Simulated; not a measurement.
Potential energy curve for HCl, singlet.

Calculation: FIC MRCISD+Q on CASSCF(8,5)/cc-pVTZ, frozen core.

Relative to R = 1.28 Å, what are the energies at R = 0.95, 1.73, 2.81, 3.80 Å?

328.0 kJ/mol at 0.95 Å, 150.6 kJ/mol at 1.73 Å, 412.2 kJ/mol at 2.81 Å, 432.0 kJ/mol at 3.80 Å.
